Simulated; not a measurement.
## BaAgS2, from a guessed structure to a relaxed one

This structure for BaAgS2 is made up. Its elements were placed in a known structure type with a cell scaled to their sizes. What cell does the guess relax to, and how far off was it?

Method: DFT, PBE, plane-wave PAW, files of the set soft_1, scalar-relativistic, no spin, cell and ions relaxed at zero pressure; PAW set soft_1, in the first sound run; inputs show where later runs differ.

## (1) Set-up

Symmetry: C2/m, No. 12, monoclinic system. Conventional cell: a = 8.629 Å, b = 11.163 Å, c = 4.440 Å, α = 90.00°, β = 91.82°, γ = 90.00°. Ba has 6 S at 3.02 to 3.19 Å nearest. Nearest to Ag lie 4 S at 2.23 to 2.33 Å. Ag has 2 S at 2.47 Å nearest. Nearest to S lie 2 Ag at 2.33 to 2.47 Å and 2 Ba at 3.02 Å. Nearest to S lie 1 Ag at 2.23 Å and 4 Ba at 3.10 to 3.19 Å. Farther neighbours and most contacts between anions are not listed.

## (2) Relaxing cell and atoms

The guessed cell has no reason to be at equilibrium. It is relaxed with the atoms, within the space group of the guess.

Contents of input.yaml:

```yaml
crystal:
  lattice:
    - [4.3145, -5.5815, 0.0]
    - [4.3145, 5.5815, 0.0]
    - [-0.141012849, 0.0, 4.437760176]
  atoms:
    - { symbol: Ba, position: [0.0, 0.5, 0.0] }
    - { symbol: Ba, position: [0.5, 0.0, 0.0] }
    - { symbol: Ag, position: [0.5, 0.5, 0.5] }
    - { symbol: Ag, position: [0.0, 0.0, 0.5] }
    - { symbol: S, position: [0.2555, 0.2555, 0.2627] }
    - { symbol: S, position: [0.7445, 0.7445, 0.7373] }
    - { symbol: S, position: [0.3006, 0.6994, 0.5] }
    - { symbol: S, position: [0.6994, 0.3006, 0.5] }
kpoints:
  mp_grid: { grid: [4, 4, 6] }
scf:
  occupations: { method: fermi_dirac, width: 0.05 }
hamiltonian:
  xc: pbe
  pseudopotentials: { kind: paw, paw: { folder: soft_1 } }
relax:
  f_tol: 0.015
  max_steps: 70
  cell: {}
output:
  forces: true
  stress: true
```

Started as:

```bash
$ dft run input.yaml --threads 4 --pin off --max-ram 10240MiB --backend cpu --events-out ev --progress --plain --runs-dir out
```

Numbers of over 12 decimals in the logs are rounded to 6 here.

The program printed:

```text
Engine: dft, aarch64-unknown-linux-gnu
Pseudopotentials: kind: paw
Pseudopotential: Ba, paw, valence charge 10, recommended cutoff 420 eV (normal), soft_1/Ba.paw
Pseudopotential: Ag, paw, valence charge 19, recommended cutoff 420 eV (normal), soft_1/Ag.paw
Pseudopotential: S, paw, valence charge 6, recommended cutoff 420 eV (normal), soft_1/S.paw
Functional definition: PBE
  parameter kappa = 0.804
  parameter beta = 0.066725
  exchange = pbe_x(kappa = kappa, mu = beta*pi^2/3)
  correlation = pbe_c(beta = beta)
Crystal: 8 atoms, lattice volume = 213.735 Å³
Basis set: ecut = 420 eV, 4175 PW (Γ), exchange–correlation on 96×96×60 points (8 copies of the dense FFT grid, shifted against one another)
Bands: 50, of which v1, the nominal top of the filled ones, is band 41 counted from 1 (40 counted from 0)
Symmetry: 4 space group operations
Space group: C2/m (ITA 12), of the structure as read, at distance tolerance 6.0e-5 Å
k-points: 34 of 96
Non-local potential: Ba, projectors of the file, l = 0: 3, l = 1: 2, l = 2: 2, l = 3: 2
Non-local potential: Ag, projectors of the file, l = 0: 3, l = 1: 2, l = 2: 2, l = 3: 1
Non-local potential: S, projectors of the file, l = 0: 2, l = 1: 2, l = 2: 1
PAW form: soft (Blöchl's): semilocal exchange-correlation on the pseudo side does not see the compensation charge
PAW one-centre angular grid: Ba, 194 points (default); XC on 64 Gauss nodes
PAW one-centre angular grid: Ag, 590 points (default); XC on 64 Gauss nodes
PAW one-centre angular grid: S, 110 points (default); XC on 64 Gauss nodes
Initial density: superposition of atomic densities (chi_scale 0.1, normalization cell, long waves kept (reshape's long-wave potential 0.02 eV rms))
Initial wavefunctions: pseudopotential atomic-orbital guess
Functional: x = pbe(κ = 0.804, μ = 0.219515), c = pbe(β = 0.066725)
SCF iter   1: F=—  HF=-30702.760166 eV  |F-HF|=—  |Δ(HF+E_count)|=         —  Δρ=8.39e-2  dr2=3.01e1  ethr=3.10e-3  ⟨swp⟩=12.1  Hψ=8836  notcnv=0  defer=3
preconditioner: auto → Resta (q_TF=auto, 2.326 Å⁻¹)  ε∞=6.3  [insulator: Δε(μ)=0.147 eV  Ē_g=8.715 eV  σ=0.050 eV  W_gap=0.52  n_scr=48 (ndim 8)  ℏωp=20.0 eV  f_vac=0.000  D(μ)=0.69/eV (n_scr^D=0)  ε∞_Penn≈6.3]
SCF iter   2: F=—  HF=-30698.393777 eV  |F-HF|=—  |Δ(HF+E_count)|=    4.37e0  Δρ=3.43e-2  dr2=7.51e0  ethr=3.10e-3  ⟨swp⟩=3.3  Hψ=3755  notcnv=0  defer=83
SCF iter   3: F=—  HF=-30696.496027 eV  |F-HF|=—  |Δ(HF+E_count)|=    1.90e0  Δρ=1.37e-2  dr2=1.16e0  ethr=3.10e-3  ⟨swp⟩=4.8  Hψ=3327  notcnv=0  defer=82
SCF iter   4: F=—  HF=-30696.156452 eV  |F-HF|=—  |Δ(HF+E_count)|=   3.40e-1  Δρ=3.41e-3  dr2=5.24e-2  ethr=1.42e-3  ⟨swp⟩=4.3  Hψ=3101  notcnv=0  defer=89
SCF iter   5: F=—  HF=-30696.146375 eV  |F-HF|=—  |Δ(HF+E_count)|=   1.01e-2  Δρ=1.95e-3  dr2=9.45e-3  ethr=6.39e-5  ⟨swp⟩=3.8  Hψ=3391  notcnv=0  defer=91
SCF iter   6: F=—  HF=-30696.146079 eV  |F-HF|=—  |Δ(HF+E_count)|=   2.96e-4  Δρ=6.64e-4  dr2=1.28e-3  ethr=1.15e-5  ⟨swp⟩=2.0  Hψ=2938  notcnv=0  defer=91
SCF iter   7: F=—  HF=-30696.146301 eV  |F-HF|=—  |Δ(HF+E_count)|=   2.22e-4  Δρ=1.69e-4  dr2=1.08e-4  ethr=1.56e-6  ⟨swp⟩=2.0  Hψ=2821  notcnv=0  defer=91
SCF iter   8: F=—  HF=-30696.146343 eV  |F-HF|=—  |Δ(HF+E_count)|=   4.28e-5  Δρ=4.13e-5  dr2=4.76e-6  ethr=1.32e-7  ⟨swp⟩=2.0  Hψ=2621  notcnv=0  defer=91
SCF iter   9: F=—  HF=-30696.146474 eV  |F-HF|=—  |Δ(HF+E_count)|=   1.30e-4  Δρ=9.69e-6  dr2=2.89e-7  ethr=5.80e-9  ⟨swp⟩=2.0  Hψ=2693  notcnv=0  defer=91
SCF iter  10: F=-30696.146474 eV  HF=-30696.146474 eV  |F-HF|=1.56e-8  |Δ(HF+E_count)|=   2.60e-7  Δρ=2.20e-6  dr2=1.93e-8  ethr=1.22e-10  ⟨swp⟩=5.0  Hψ=6412  notcnv=0
SCF 1 converged in 10 iterations: F = -30696.146474 eV  dr2 = 1.93e-8
  greatest PAW one-centre occupation: 1.002 electrons in one spin orbital (limit 2), on the Ag atom at site 2 (counted from 0), in its partial waves of l = 0
relax step   1: F+E_penalty+E_count = -30696.14647392 eV  Δ(F+E_penalty+E_count) = +0.000e0 eV  max|allowed force component| = 2.488e0 eV/Å  Δτ_max = 0.0000 Å  P = +5.541 GPa  Ω = 213.735 Å³  (10 SCF iters, dr2 threshold 1.00e-7 eV, accepted)
Crystal: 8 atoms, lattice volume = 232.288 Å³
Basis set: ecut = 420 eV, 4555 PW (Γ), exchange–correlation on 96×96×60 points (8 copies of the dense FFT grid, shifted against one another)
Initial density: handed on by an earlier stage of this run
Initial wavefunctions: those handed on with the density
iter 1 solved again at ethr=7.00e-4 eV; its pass at ethr=3.10e-3 eV (dr2=5.74e-1 eV) is discarded
SCF iter   1: F=—  HF=-30697.003527 eV  |F-HF|=—  |Δ(HF+E_count)|=         —  Δρ=1.10e-2  dr2=5.83e-1  ethr=7.00e-4  ⟨swp⟩=2.4  Hψ=9098  notcnv=0
preconditioner: auto → Resta (q_TF=auto, 2.294 Å⁻¹)  ε∞=5.0  [insulator: Δε(μ)=0.185 eV  Ē_g=9.635 eV  σ=0.050 eV  W_gap=0.65  n_scr=56 (ndim 8)  ℏωp=19.2 eV  f_vac=0.044  D(μ)=0.32/eV (n_scr^D=0)  ε∞_Penn≈5.0]
SCF iter   2: F=—  HF=-30696.878726 eV  |F-HF|=—  |Δ(HF+E_count)|=   1.25e-1  Δρ=5.16e-3  dr2=7.21e-2  ethr=7.00e-4  ⟨swp⟩=3.1  Hψ=2915  notcnv=0
SCF iter   3: F=—  HF=-30696.862030 eV  |F-HF|=—  |Δ(HF+E_count)|=   1.67e-2  Δρ=1.99e-3  dr2=2.80e-2  ethr=8.80e-5  ⟨swp⟩=2.0  Hψ=3162  notcnv=0  defer=13
SCF iter   4: F=—  HF=-30696.853677 eV  |F-HF|=—  |Δ(HF+E_count)|=   8.35e-3  Δρ=8.90e-4  dr2=4.25e-3  ethr=3.41e-5  ⟨swp⟩=2.1  Hψ=2465  notcnv=0  defer=13
SCF iter   5: F=—  HF=-30696.852655 eV  |F-HF|=—  |Δ(HF+E_count)|=   1.02e-3  Δρ=4.04e-4  dr2=5.46e-4  ethr=5.18e-6  ⟨swp⟩=2.0  Hψ=2431  notcnv=0  defer=13
SCF iter   6: F=—  HF=-30696.852761 eV  |F-HF|=—  |Δ(HF+E_count)|=   1.06e-4  Δρ=1.61e-4  dr2=6.95e-5  ethr=6.66e-7  ⟨swp⟩=2.0  Hψ=2882  notcnv=0  defer=88
SCF iter   7: F=—  HF=-30696.852786 eV  |F-HF|=—  |Δ(HF+E_count)|=   2.51e-5  Δρ=4.33e-5  dr2=7.61e-6  ethr=8.48e-8  ⟨swp⟩=2.1  Hψ=2343  notcnv=0  defer=96
SCF iter   8: F=—  HF=-30696.852792 eV  |F-HF|=—  |Δ(HF+E_count)|=   6.44e-6  Δρ=1.53e-5  dr2=8.18e-7  ethr=9.28e-9  ⟨swp⟩=2.0  Hψ=2324  notcnv=0  defer=96
SCF iter   9: F=-30696.852793 eV  HF=-30696.852793 eV  |F-HF|=3.63e-8  |Δ(HF+E_count)|=   7.32e-7  Δρ=4.33e-6  dr2=6.29e-8  ethr=9.76e-10  ⟨swp⟩=5.0  Hψ=5913  notcnv=0
SCF 2 converged in 9 iterations: F = -30696.852793 eV  dr2 = 6.29e-8
relax step   2: F+E_penalty+E_count = -30696.85279286 eV  Δ(F+E_penalty+E_count) = -7.063e-1 eV  max|allowed force component| = 5.866e-1 eV/Å  Δτ_max = 0.0892 Å  P = -0.053 GPa  Ω = 232.288 Å³  energy of the carried Pulay correction = -4.016e-3 eV  (9 SCF iters, dr2 threshold 8.00e-7 eV, accepted)
Crystal: 8 atoms, lattice volume = 228.443 Å³
Basis set: ecut = 420 eV, 4479 PW (Γ), exchange–correlation on 96×96×60 points (8 copies of the dense FFT grid, shifted against one another)
iter 1 solved again at ethr=2.86e-5 eV; its pass at ethr=3.10e-3 eV (dr2=2.35e-2 eV) is discarded
SCF iter   1: F=—  HF=-30696.919637 eV  |F-HF|=—  |Δ(HF+E_count)|=         —  Δρ=3.28e-3  dr2=2.33e-2  ethr=2.86e-5  ⟨swp⟩=3.0  Hψ=8472  notcnv=0
preconditioner: auto → Resta (q_TF=auto, 2.300 Å⁻¹)  ε∞=5.2  [insulator: Δε(μ)=0.322 eV  Ē_g=9.488 eV  σ=0.050 eV  W_gap=0.92  n_scr=56 (ndim 8)  ℏωp=19.3 eV  f_vac=0.025  D(μ)=0.07/eV (n_scr^D=0)  ε∞_Penn≈5.2]
SCF iter   2: F=—  HF=-30696.915813 eV  |F-HF|=—  |Δ(HF+E_count)|=   3.82e-3  Δρ=1.67e-3  dr2=5.77e-3  ethr=2.84e-5  ⟨swp⟩=2.1  Hψ=2339  notcnv=0
SCF iter   3: F=—  HF=-30696.915254 eV  |F-HF|=—  |Δ(HF+E_count)|=   5.58e-4  Δρ=7.94e-4  dr2=1.76e-3  ethr=7.03e-6  ⟨swp⟩=2.1  Hψ=2438  notcnv=0
SCF iter   4: F=—  HF=-30696.915016 eV  |F-HF|=—  |Δ(HF+E_count)|=   2.39e-4  Δρ=1.92e-4  dr2=1.62e-4  ethr=2.15e-6  ⟨swp⟩=2.0  Hψ=2362  notcnv=0
SCF iter   5: F=—  HF=-30696.915149 eV  |F-HF|=—  |Δ(HF+E_count)|=   1.33e-4  Δρ=1.21e-4  dr2=3.47e-5  ethr=1.97e-7  ⟨swp⟩=2.1  Hψ=2536  notcnv=0
SCF iter   6: F=—  HF=-30696.915147 eV  |F-HF|=—  |Δ(HF+E_count)|=   2.03e-6  Δρ=4.55e-5  dr2=4.62e-6  ethr=4.23e-8  ⟨swp⟩=2.0  Hψ=2936  notcnv=0
SCF iter   7: F=-30696.915149 eV  HF=-30696.915149 eV  |F-HF|=2.39e-7  |Δ(HF+E_count)|=   1.85e-6  Δρ=1.04e-5  dr2=3.35e-7  ethr=9.76e-10  ⟨swp⟩=3.8  Hψ=6796  notcnv=0
SCF 3 converged in 7 iterations: F = -30696.915149 eV  dr2 = 3.35e-7
relax step   3: F+E_penalty+E_count = -30696.91514901 eV  Δ(F+E_penalty+E_count) = -6.236e-2 eV  max|allowed force component| = 1.724e-1 eV/Å  Δτ_max = 0.0822 Å  P = +0.243 GPa  Ω = 228.443 Å³  energy of the carried Pulay correction = -3.211e-3 eV  (7 SCF iters, dr2 threshold 8.00e-7 eV, accepted)
Crystal: 8 atoms, lattice volume = 228.343 Å³
Basis set: ecut = 420 eV, 4501 PW (Γ), exchange–correlation on 96×96×60 points (8 copies of the dense FFT grid, shifted against one another)
iter 1 solved again at ethr=8.13e-6 eV; its pass at ethr=3.10e-3 eV (dr2=6.66e-3 eV) is discarded
SCF iter   1: F=—  HF=-30696.926350 eV  |F-HF|=—  |Δ(HF+E_count)|=         —  Δρ=1.71e-3  dr2=6.80e-3  ethr=8.13e-6  ⟨swp⟩=3.0  Hψ=8566  notcnv=0
preconditioner: auto → Resta (q_TF=auto, 2.300 Å⁻¹)  ε∞=5.1  [insulator: Δε(μ)=0.269 eV  Ē_g=9.503 eV  σ=0.050 eV  W_gap=0.87  n_scr=56 (ndim 8)  ℏωp=19.3 eV  f_vac=0.027  D(μ)=0.11/eV (n_scr^D=0)  ε∞_Penn≈5.1]
SCF iter   2: F=—  HF=-30696.925239 eV  |F-HF|=—  |Δ(HF+E_count)|=   1.11e-3  Δρ=7.94e-4  dr2=9.17e-4  ethr=8.13e-6  ⟨swp⟩=2.1  Hψ=2408  notcnv=0
SCF iter   3: F=—  HF=-30696.925168 eV  |F-HF|=—  |Δ(HF+E_count)|=   7.13e-5  Δρ=3.90e-4  dr2=2.37e-4  ethr=1.12e-6  ⟨swp⟩=2.3  Hψ=2770  notcnv=0
SCF iter   4: F=—  HF=-30696.925265 eV  |F-HF|=—  |Δ(HF+E_count)|=   9.71e-5  Δρ=1.74e-4  dr2=5.82e-5  ethr=2.89e-7  ⟨swp⟩=1.3  Hψ=1718  notcnv=0
SCF iter   5: F=—  HF=-30696.925272 eV  |F-HF|=—  |Δ(HF+E_count)|=   7.65e-6  Δρ=4.05e-5  dr2=4.08e-6  ethr=7.10e-8  ⟨swp⟩=2.6  Hψ=2573  notcnv=0
SCF iter   6: F=—  HF=-30696.925274 eV  |F-HF|=—  |Δ(HF+E_count)|=   1.32e-6  Δρ=1.77e-5  dr2=8.58e-7  ethr=9.76e-10  ⟨swp⟩=5.0  Hψ=6365  notcnv=0
SCF iter   7: F=-30696.925274 eV  HF=-30696.925274 eV  |F-HF|=4.33e-8  |Δ(HF+E_count)|=   1.65e-8  Δρ=3.63e-6  dr2=5.30e-8  ethr=9.76e-10  ⟨swp⟩=5.0  Hψ=5488  notcnv=0
SCF 4 converged in 7 iterations: F = -30696.925274 eV  dr2 = 5.30e-8
relax step   4: F+E_penalty+E_count = -30696.92527385 eV  Δ(F+E_penalty+E_count) = -1.012e-2 eV  max|allowed force component| = 2.830e-2 eV/Å  Δτ_max = 0.0313 Å  P = +0.036 GPa  Ω = 228.343 Å³  energy of the carried Pulay correction = -3.190e-3 eV  (7 SCF iters, dr2 threshold 8.00e-7 eV, accepted)
Crystal: 8 atoms, lattice volume = 228.382 Å³
iter 1 solved again at ethr=6.86e-7 eV; its pass at ethr=3.10e-3 eV (dr2=5.62e-4 eV) is discarded
SCF iter   1: F=—  HF=-30696.925585 eV  |F-HF|=—  |Δ(HF+E_count)|=         —  Δρ=4.95e-4  dr2=3.88e-4  ethr=6.86e-7  ⟨swp⟩=3.0  Hψ=7391  notcnv=0
preconditioner: auto → Resta (q_TF=auto, 2.300 Å⁻¹)  ε∞=5.1  [insulator: Δε(μ)=0.293 eV  Ē_g=9.498 eV  σ=0.050 eV  W_gap=0.89  n_scr=56 (ndim 8)  ℏωp=19.3 eV  f_vac=0.026  D(μ)=0.09/eV (n_scr^D=0)  ε∞_Penn≈5.1]
SCF iter   2: F=—  HF=-30696.925544 eV  |F-HF|=—  |Δ(HF+E_count)|=   4.04e-5  Δρ=2.56e-4  dr2=9.58e-5  ethr=4.73e-7  ⟨swp⟩=2.4  Hψ=2600  notcnv=0
SCF iter   3: F=—  HF=-30696.925556 eV  |F-HF|=—  |Δ(HF+E_count)|=   1.14e-5  Δρ=1.00e-4  dr2=1.94e-5  ethr=1.17e-7  ⟨swp⟩=2.1  Hψ=2354  notcnv=0
SCF iter   4: F=—  HF=-30696.925640 eV  |F-HF|=—  |Δ(HF+E_count)|=   8.39e-5  Δρ=2.69e-5  dr2=1.96e-6  ethr=2.36e-8  ⟨swp⟩=2.0  Hψ=2941  notcnv=0
SCF iter   5: F=—  HF=-30696.925640 eV  |F-HF|=—  |Δ(HF+E_count)|=   8.65e-7  Δρ=7.92e-6  dr2=2.25e-7  ethr=2.39e-9  ⟨swp⟩=2.0  Hψ=2353  notcnv=0
SCF iter   6: F=-30696.925641 eV  HF=-30696.925641 eV  |F-HF|=1.70e-9  |Δ(HF+E_count)|=   1.27e-7  Δρ=3.85e-6  dr2=4.11e-8  ethr=8.01e-11  ⟨swp⟩=5.0  Hψ=6326  notcnv=0
SCF 5 converged in 6 iterations: F = -30696.925641 eV  dr2 = 4.11e-8
relax step   5: F+E_penalty+E_count = -30696.92564054 eV  Δ(F+E_penalty+E_count) = -3.667e-4 eV  max|allowed force component| = 3.282e-2 eV/Å  Δτ_max = 0.0099 Å  P = -0.035 GPa  Ω = 228.382 Å³  energy of the carried Pulay correction = -3.198e-3 eV  (6 SCF iters, dr2 threshold 6.57e-8 eV, accepted)
Crystal: 8 atoms, lattice volume = 228.162 Å³
Basis set: ecut = 420 eV, 4477 PW (Γ), exchange–correlation on 96×96×60 points (8 copies of the dense FFT grid, shifted against one another)
iter 1 solved again at ethr=2.83e-7 eV; its pass at ethr=3.10e-3 eV (dr2=2.32e-4 eV) is discarded
SCF iter   1: F=—  HF=-30696.925862 eV  |F-HF|=—  |Δ(HF+E_count)|=         —  Δρ=3.38e-4  dr2=2.22e-4  ethr=2.83e-7  ⟨swp⟩=3.0  Hψ=7339  notcnv=0
preconditioner: auto → Resta (q_TF=auto, 2.300 Å⁻¹)  ε∞=5.2  [insulator: Δε(μ)=0.286 eV  Ē_g=9.502 eV  σ=0.050 eV  W_gap=0.88  n_scr=56 (ndim 8)  ℏωp=19.4 eV  f_vac=0.026  D(μ)=0.09/eV (n_scr^D=0)  ε∞_Penn≈5.2]
SCF iter   2: F=—  HF=-30696.925835 eV  |F-HF|=—  |Δ(HF+E_count)|=   2.70e-5  Δρ=1.74e-4  dr2=4.51e-5  ethr=2.70e-7  ⟨swp⟩=2.0  Hψ=2231  notcnv=0
SCF iter   3: F=—  HF=-30696.925933 eV  |F-HF|=—  |Δ(HF+E_count)|=   9.75e-5  Δρ=7.30e-5  dr2=1.22e-5  ethr=5.50e-8  ⟨swp⟩=2.1  Hψ=2589  notcnv=0
SCF iter   4: F=—  HF=-30696.925933 eV  |F-HF|=—  |Δ(HF+E_count)|=   7.43e-7  Δρ=1.77e-5  dr2=1.21e-6  ethr=1.49e-8  ⟨swp⟩=2.0  Hψ=2257  notcnv=0
SCF iter   5: F=—  HF=-30696.925934 eV  |F-HF|=—  |Δ(HF+E_count)|=   3.10e-7  Δρ=1.55e-5  dr2=6.30e-7  ethr=1.47e-9  ⟨swp⟩=2.0  Hψ=3024  notcnv=0
SCF iter   6: F=-30696.925934 eV  HF=-30696.925934 eV  |F-HF|=4.67e-9  |Δ(HF+E_count)|=   7.06e-8  Δρ=3.97e-6  dr2=4.48e-8  ethr=8.21e-11  ⟨swp⟩=4.0  Hψ=8140  notcnv=0
SCF 6 converged in 6 iterations: F = -30696.925934 eV  dr2 = 4.48e-8
relax step   6: F+E_penalty+E_count = -30696.92593370 eV  Δ(F+E_penalty+E_count) = -2.932e-4 eV  max|allowed force component| = 1.770e-3 eV/Å  Δτ_max = 0.0091 Å  P = +0.011 GPa  Ω = 228.162 Å³  energy of the carried Pulay correction = -3.152e-3 eV  (6 SCF iters, dr2 threshold 6.73e-8 eV, accepted)
Basis set: ecut = 420 eV, 4477 PW (Γ), exchange–correlation on 100×100×64 points (8 copies of the dense FFT grid, shifted against one another)
Initial wavefunctions: pseudopotential atomic-orbital guess (no wavefunctions were taken with the density)
iter 1 solved again at ethr=4.26e-7 eV; its pass at ethr=3.10e-3 eV (dr2=3.49e-4 eV) is discarded
SCF iter   1: F=—  HF=-30696.928307 eV  |F-HF|=—  |Δ(HF+E_count)|=         —  Δρ=1.02e-4  dr2=2.76e-6  ethr=4.26e-7  ⟨swp⟩=3.9  Hψ=12682  notcnv=0
preconditioner: auto → Resta (q_TF=auto, 2.300 Å⁻¹)  ε∞=5.1  [insulator: Δε(μ)=0.285 eV  Ē_g=9.503 eV  σ=0.050 eV  W_gap=0.88  n_scr=56 (ndim 8)  ℏωp=19.4 eV  f_vac=0.026  D(μ)=0.10/eV (n_scr^D=0)  ε∞_Penn≈5.1]
SCF iter   2: F=—  HF=-30696.928702 eV  |F-HF|=—  |Δ(HF+E_count)|=   3.95e-4  Δρ=5.03e-5  dr2=8.28e-7  ethr=3.37e-9  ⟨swp⟩=2.1  Hψ=3097  notcnv=0
SCF iter   3: F=—  HF=-30696.928751 eV  |F-HF|=—  |Δ(HF+E_count)|=   4.96e-5  Δρ=1.99e-5  dr2=1.14e-7  ethr=1.01e-9  ⟨swp⟩=2.0  Hψ=2373  notcnv=0
SCF iter   4: F=—  HF=-30696.928759 eV  |F-HF|=—  |Δ(HF+E_count)|=   7.82e-6  Δρ=2.21e-6  dr2=9.48e-9  ethr=1.39e-10  ⟨swp⟩=2.0  Hψ=3026  notcnv=0
SCF iter   5: F=—  HF=-30696.928759 eV  |F-HF|=—  |Δ(HF+E_count)|=   1.22e-8  Δρ=1.14e-6  dr2=4.16e-9  ethr=1.16e-11  ⟨swp⟩=2.0  Hψ=2996  notcnv=0
SCF iter   6: F=—  HF=-30696.928759 eV  |F-HF|=—  |Δ(HF+E_count)|=  8.73e-11  Δρ=2.86e-7  dr2=5.01e-10  ethr=5.07e-12  ⟨swp⟩=2.0  Hψ=2279  notcnv=0
SCF iter   7: F=-30696.928759 eV  HF=-30696.928759 eV  |F-HF|=2.18e-11  |Δ(HF+E_count)|=  4.00e-10  Δρ=1.05e-7  dr2=4.29e-11  ethr=1.00e-12  ⟨swp⟩=4.0  Hψ=7180  notcnv=0
SCF 7 converged in 7 iterations: F = -30696.928759 eV  dr2 = 4.29e-11
relax step   7: F+E_penalty+E_count = -30696.92875928 eV  Δ(F+E_penalty+E_count) = -2.826e-3 eV  max|allowed force component| = 1.260e-3 eV/Å  Δτ_max = 0.0000 Å  P = +0.005 GPa  Ω = 228.162 Å³  stress off target by 1.53e-2 GPa  SCF on the basis re-selected at this cell (its energy is not comparable with the rows above)  (7 SCF iters)
basis re-selected at this cell: Δ(F+E_penalty+E_count) = -2.826e-3 eV, ΔP = -0.006 GPa vs the last step (what re-selecting the basis moved, of the pressure what is left beyond the Pulay correction that the steps carried, after the strain that the cell walked since its last selection, with what the two solves' SCF thresholds leave and, on support functions, any second-order correction that the steps lacked; it is no measure of the basis error at this ecutwfc). The dense FFT grid was sized anew with the basis: this SCF ran on 50×50×32 points, the steps before it on 48×48×30, so part of this shift can come from that change (see relax.cell in the input reference). [rest of the remark cut]
SCF converged after 7 iterations
Free energy (F): -30696.928759 eV
Harris-Foulkes:  -30696.928759 eV  (|F-HF|=2.18e-11)
Internal energy: -30696.927512 eV  (E = F + TS)
E sigma→0 (E₀):  -30696.928135 eV
Entropy (-TS):   -0.001248 eV (-0.156 meV/atom)
Fermi energy:    6.631172 eV
--- Per-component energies (eV) ---
  E_band       = -941.242520
  E_kinetic    = 1673.213480
  E_local      = -8602.638969  (includes V_loc(G=0)·N_el)
  E_nonlocal   = 387.009636
  E_hartree    = 3854.739719
  E_xc         = -1068.991229
  E_vxc        = -987.791105  (∫ρ·V_xc dr)
  E_paw        = -20734.198751  (= ΣΔE_a)
  E_vpaw       = -1120.515460  (= ΣTr[D̂ρ^β])
  E_aug_tail   = 0.000745  (compensation charges beyond the density's cutoff)
  E_ewald      = -6206.062143
  E_smearing   = -0.001248  (= −TS)
  E_closure    = 0.000000  (closes the sum)
  Σ components = -30696.928759   (vs F -30696.928759, Δ=0.00e0)
--- Forces (eV/Å), atoms counted from 1 ---
  atom   1  Ba     0.00000000     0.00000000    -0.00000000
  atom   2  Ba     0.00000000     0.00000000    -0.00000000
  atom   3  Ag     0.00000000     0.00000000    -0.00000000
  atom   4  Ag    -0.00000000     0.00000000     0.00000000
  atom   5  S      0.00125992     0.00000000    -0.00088528
  atom   6  S     -0.00125992    -0.00000000     0.00088528
  atom   7  S     -0.00000000     0.00125523    -0.00000000
  atom   8  S      0.00000000    -0.00125523     0.00000000
  max |Σ_I F_I| component: 1.08e-19 eV/Å
--- Stress (GPa, compression-positive) ---
        0.010679      -0.000000       0.001672
       -0.000000       0.015251      -0.000000
        0.001672      -0.000000      -0.010801
  P = ⅓ Tr σ = 0.0050 GPa (0.050 kbar)
--- Relaxed structure (6 steps of the walk, 6 accepted, 1 SCFs on fresh bases) ---
  F+E_penalty+E_count = -30696.92875928 eV   max|allowed force component| = 1.260e-3 eV/Å   (the final SCF, on the basis selected at the relaxed cell)
  cell:  # Å, volume = 228.1622 Å³
    - [4.347307, -5.811236, 0.038834]
    - [4.347307, 5.811236, 0.038834]
    - [-0.102142, 0.0, 4.514785]
  atoms:
    - { symbol: Ba, position: [-1.2183721913305856e-17, 0.5, -8.673617379884035e-19] }
    - { symbol: Ba, position: [0.5, -1.2183721913305856e-17, -8.673617379884035e-19] }
    - { symbol: Ag, position: [0.500000, 0.500000, 0.5] }
    - { symbol: Ag, position: [8.673617379884035e-19, 8.673617379884035e-19, 0.5] }
    - { symbol: S, position: [0.242565, 0.242565, 0.258527] }
    - { symbol: S, position: [0.757435, 0.757435, 0.741473] }
    - { symbol: S, position: [0.288745, 0.711255, 0.5] }
    - { symbol: S, position: [0.711255, 0.288745, 0.5] }
```

Wall time 29 s (4 threads of Arm Neoverse V2, shared host); peak memory 0.76 GiB; 1.9 min of CPU time.

[end of part 1 of 2]

[Logs are printed without paths, hosts, clocks, repeated set-up lines and the standing remarks that a program may print on its own settings, such as how far it seeks lower states.]

[Hosts, paths, dates, database ids (printed as entryN), source tags and the programs' standing remarks are cut or masked in the printed files.]
